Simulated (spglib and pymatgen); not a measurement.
Simulated powder pattern, Fe Kα, λ = 1.93735 Å (kinematic, ideal powder, no thermal factors, no anomalous dispersion; the 14 strongest lines at most, above 1 %, up to 2θ = 90°):

```csv
2θ (°),I/Imax (%)
29.86,15
29.97,9.6
33.51,13
42.21,21
42.82,100
43.26,26
44.99,9.5
53.52,11
62.04,21
62.28,14
71.63,12
77.59,9.4
78.85,11
79.05,21
```

Problem. Pick the candidate that matches the pattern.
(A) Sm6GaCo2, Immm (No. 71), a = 9.4262 Å, b = 9.7879 Å, c = 10.0275 Å, α = β = γ = 90.00°
(B) Sm(CoB)4, P4₂/n, origin choice 1 (No. 86), a = b = 6.9748 Å, c = 3.7722 Å, α = β = γ = 90.00°
(C) SmCoO3, Pnma (No. 62), a = 5.3801 Å, b = 7.4923 Å, c = 5.2555 Å, α = β = γ = 90.00°
(D) SmTiO3, Pnma (No. 62), a = 5.7483 Å, b = 7.7906 Å, c = 5.4358 Å, α = β = γ = 90.00°

Solution. C, SmCoO3, Pnma (No. 62), a = 5.3801 Å, b = 7.4923 Å, c = 5.2555 Å, α = β = γ = 90.00°

Other candidates: SmTiO3, DFT-relaxed, Materials Project mp-22416; Sm(CoB)4, DFT-relaxed, Materials Project mp-1105839; Sm6GaCo2, DFT-relaxed, Materials Project mp-1005689.

Coordinates from mp-20016 of the Materials Project (computed, not measured). Analysis: spglib and pymatgen, 0.01 Å.
